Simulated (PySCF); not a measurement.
Gas-phase reaction: CH3CO (acetyl) → CH2OH + C

Method: PySCF energies plus ideal-gas RRHO corrections (1 bar). Table values come from the NASA 1993 polynomials. † marks an energy on the PBE0/def2-TZVP geometry and frequencies; other levels use their own. MP2 and CCSD(T) freeze the core. Open shells (unrestricted): CH3CO (acetyl) (multiplicity 2), CH2OH (multiplicity 2), C (multiplicity 3, electronic degeneracy 9). Spin-orbit splitting is ignored; it lowers the true energy and changes the entropy of C. For this reaction the table lies outside the span of B3LYP, CCSD(T), M06-2X, MP2, PBE0, r2SCAN, ωB97M-V, ωB97X-V in their largest bases here; which side is off was not settled. No R ln 2 is added for the mirror-image form of CH2OH. MP2 isn't extrapolated to the basis-set limit; its ΔH°(298 K) is 732.2 kJ in def2-SVP and 722.6 kJ in def2-TZVPP. CCSD(T) isn't extrapolated to the basis-set limit; its ΔH°(298 K) is 703.0 kJ in def2-SVP and 689.5 kJ in def2-TZVPP. The harmonic model lacks anharmonicity and excited electronic states, which grow with temperature; levels with a mode under 35 cm⁻¹ are left out. Internal rotation in CH3CO (acetyl), CH2OH is treated as a harmonic vibration of one conformer, which makes the entropy rough. The table's entry may be an old estimate for CH3CO (acetyl), CH2OH (not checked at source).

```
level               ΔH°(298 K), kJ  minus table  ΔG°(1600 K), kJ
------------------  --------------  -----------  ---------------
table                        730.4            -            500.5
CCSD(T)/def2-SVP†            703.0        -27.4            483.4
M06-2X/def2-TZVP†            710.6        -19.8            491.0
MP2/def2-TZVPP†              722.6         -7.8            503.0
PBE/def2-SVP                 774.8         44.4            557.7
PBE0/def2-SVP†               743.5         13.1            523.9
r2SCAN/def2-TZVP†            719.7        -10.7            500.1
ωB97M-V/def2-TZVP†           716.6        -13.8            497.0
ωB97X-V/def2-TZVP†           717.8        -12.6            498.1
```
